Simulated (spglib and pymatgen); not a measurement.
# Nd2(Ga3Co)3: a form to analyse

Consider the following.

```cif
data_Co6Ga18Nd4
_chemical_formula_sum 'Nd4 Ga18 Co6'
_space_group_name_H-M_alt 'P 1'
_space_group_IT_number 1
_cell_length_a 7.34698
_cell_length_b 7.34698
_cell_length_c 9.54942
_cell_angle_alpha 90.000
_cell_angle_beta 90.000
_cell_angle_gamma 60.360
loop_
_space_group_symop_operation_xyz
  'x, y, z'
loop_
_atom_site_label
_atom_site_type_symbol
_atom_site_fract_x
_atom_site_fract_y
_atom_site_fract_z
_atom_site_occupancy
Nd1 Nd 0.99776 0.33168 0.25000 1
Nd2 Nd 0.00224 0.66832 0.75000 1
Nd3 Nd 0.33168 0.99776 0.75000 1
Nd4 Nd 0.66832 0.00224 0.25000 1
Ga1 Ga 0.99545 0.33427 0.93214 1
Ga2 Ga 0.00455 0.66573 0.06786 1
Ga3 Ga 0.00455 0.66573 0.43214 1
Ga4 Ga 0.99545 0.33427 0.56786 1
Ga5 Ga 0.33427 0.99545 0.06786 1
Ga6 Ga 0.66573 0.00455 0.93214 1
Ga7 Ga 0.66573 0.00455 0.56786 1
Ga8 Ga 0.33427 0.99545 0.43214 1
Ga9 Ga 0.33678 0.66322 0.94596 1
Ga10 Ga 0.66322 0.33678 0.05404 1
Ga11 Ga 0.66322 0.33678 0.44596 1
Ga12 Ga 0.33678 0.66322 0.55404 1
Ga13 Ga 0.87304 0.12696 0.75000 1
Ga14 Ga 0.12696 0.87304 0.25000 1
Ga15 Ga 0.33613 0.45553 0.25000 1
Ga16 Ga 0.66387 0.54447 0.75000 1
Ga17 Ga 0.45553 0.33613 0.75000 1
Ga18 Ga 0.54447 0.66387 0.25000 1
Co1 Co 0.00000 0.00000 0.00000 1
Co2 Co 0.00000 0.00000 0.50000 1
Co3 Co 0.32978 0.32978 0.00000 1
Co4 Co 0.67022 0.67022 0.00000 1
Co5 Co 0.67022 0.67022 0.50000 1
Co6 Co 0.32978 0.32978 0.50000 1
```

Problem. Reduce this cell to its standard setting and name the space group.

Solution. Orthorhombic, point group mmm, Pearson symbol oS56; the primitive cell holds 28 atoms. Sites, in one of the equivalent choices of origin:

Space group Cmcm (No. 63); a = 12.702 Å, b = 7.387 Å, c = 9.549 Å, α = β = γ = 90.00°

```csv
atom,site,symmetry,x,y,z
Nd,8g,..m,0.1647,0.1670,0.2500
Ga,16h,1,0.3351,0.3306,0.0679
Ga,8f,m..,0.0000,0.3368,0.0540
Ga,4c,m2m,0.0000,0.1270,0.7500
Ga,8g,..m,0.3958,0.0597,0.2500
Co,4a,2/m..,0.0000,0.0000,0.0000
Co,8e,2..,0.3298,0.0000,0.0000
```

The structure is the DFT-relaxed one (GGA, GGA+U or r2SCAN) of Materials Project entry mp-1193443. By spglib and pymatgen, symprec 0.01 Å.
